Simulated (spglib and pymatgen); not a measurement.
Space group I4/mmm (No. 139); a = b = 4.657 Å, c = 11.670 Å, α = β = γ = 90.00°

| atom | site | symmetry | x | y | z |
|---|---|---|---|---|---|
| K | 2a | 4/mmm | 0.0000 | 0.0000 | 0.0000 |
| In | 4d | -4m2 | 0.0000 | 0.5000 | 0.2500 |
| Ga | 4e | 4mm | 0.0000 | 0.0000 | 0.3918 |

### Question
How many optical modes are there at Γ, of which symmetry, and which show in IR and Raman spectra?

### Answer
Point group 4/mmm, 5 atoms in the primitive cell, 15 modes. Γ = A1g + B1g + 2Eg + 3A2u + 3Eu. Acoustic: A2u + Eu. IR active: 2A2u + 2Eu. Raman active: A1g + B1g + 2Eg. Silent: none. (Labels as in phonopy's character tables, standard setting.)

Structure: Materials Project mp-1211922, relaxed with DFT. Analysis: spglib and pymatgen, 0.01 Å.
